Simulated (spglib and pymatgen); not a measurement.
Space group F-43m (No. 216); a = b = c = 7.8145 Å, α = β = γ = 90.00°

| atom | site | symmetry | x | y | z |
|---|---|---|---|---|---|
| Dy | 4d | -43m | 0.7500 | 0.7500 | 0.7500 |
| Ho | 4a | -43m | 0.0000 | 0.0000 | 0.0000 |
| Al | 16e | .3m | 0.3750 | 0.3750 | 0.3750 |

Q: Compute the powder pattern for Cu Kα1 radiation (λ = 1.54056 Å).

A: Simulated powder pattern, Cu Kα1, λ = 1.54056 Å (kinematic, ideal powder, no thermal factors, no anomalous dispersion; the 30 strongest lines at most, above 1 %, up to 2θ = 90°):

```csv
2θ (°),I/Imax (%),hkl
19.66,63,(111)
32.38,100,(220)
38.16,98,(311)
39.93,4.1,(222)
46.44,8.5,(400)
50.89,17,(331)
57.75,39,(422)
61.62,32,(511)+(333)
67.78,21,(440)
71.34,12,(531)
77.13,17,(620)
80.54,11,(533)
81.66,1.4,(622)
86.14,2.0,(444)
89.49,7.3,(551)+(711)
```

The structure is the DFT-relaxed one (GGA, GGA+U or r2SCAN) of Materials Project entry mp-1225500. By spglib and pymatgen, symprec 0.01 Å.
